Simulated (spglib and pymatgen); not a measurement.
```
CELL_PARAMETERS angstrom
     -4.13818     4.13818     4.13818
      4.13818    -4.13818     4.13818
      4.13818     4.13818    -4.13818
ATOMIC_POSITIONS crystal
  Tm 0.00000 0.00000 0.50000
  Tm 0.00000 0.50000 0.00000
  Tm 0.50000 0.50000 0.50000
  Tm 0.50000 0.00000 0.00000
  Ge 0.68921 0.68921 0.00000
  Ge 0.31079 0.31079 0.00000
  Ge 0.00000 0.68921 0.68921
  Ge 0.00000 0.31079 0.31079
  Ge 0.68921 0.00000 0.68921
  Ge 0.31079 0.00000 0.31079
  Os 0.75000 0.25000 0.50000
  Os 0.25000 0.75000 0.50000
  Os 0.50000 0.75000 0.25000
  Os 0.50000 0.25000 0.75000
  Os 0.25000 0.50000 0.75000
  Os 0.75000 0.50000 0.25000
  Os 0.00000 0.00000 0.00000
```

Compute the reciprocal basis b1, b2, b3 (a_i·b_j = 2π δ_ij).

rows in 1/Å:
```
0.0000  0.7592  0.7592
0.7592  0.0000  0.7592
0.7592  0.7592  0.0000
```

Zone volume 0.8751 Å⁻³.

How many irreducible k-points remain of a Γ-centred 6×6×6 mesh, with time reversal?

16 of 216.

Which high-symmetry points and path would a band plot use?

One answer among several that fit: the path of Hinuma et al. (seekpath, lattice type cI1): Γ–H, H–N, N–Γ, Γ–P, P–H, P–N.

```csv
point,k1,k2,k3
Γ,0.0000,0.0000,0.0000
H,0.5000,-0.5000,0.5000
N,0.0000,0.0000,0.5000
P,0.2500,0.2500,0.2500
```

The structure is the DFT-relaxed one (GGA, GGA+U or r2SCAN) of Materials Project entry mp-1190044. Analysis: spglib and pymatgen, 0.01 Å.
